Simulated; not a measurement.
## CuI in P6₃/mmc

Space group P6₃/mmc (No. 194); a = b = 4.2123 Å, c = 6.2221 Å, α = β = 90.00°, γ = 120.00°

```json
[
 {"atom": "Cu", "site": "2a", "symmetry": "-3m.", "x": "0.0000", "y": "0.0000", "z": "0.0000"},
 {"atom": "I", "site": "2c", "symmetry": "-6m2", "x": "0.3333", "y": "0.6667", "z": "0.2500"}
]
```

Q: Describe the stacking of atomic layers parallel to (100) and the surface mesh of an ideal cut.

A: Surface mesh 4.212 Å × 6.222 Å, angle 90.0°, area 26.21 Å². The stacking repeats (up to a lateral shift) every 3.648 Å. Layers (atoms within 0.1 Å grouped), per mesh:

```tsv
layer	height (Å)	atoms	gap to next (Å)
1	0.00	I	1.22
2	1.22	Cu2	1.22
3	2.43	I	1.22
```

The structure was relaxed: PBE, not spin-polarised, no dispersion term. The cell is a decorated prototype, which may or may not be a known phase. By spglib and pymatgen, symprec 0.01 Å.
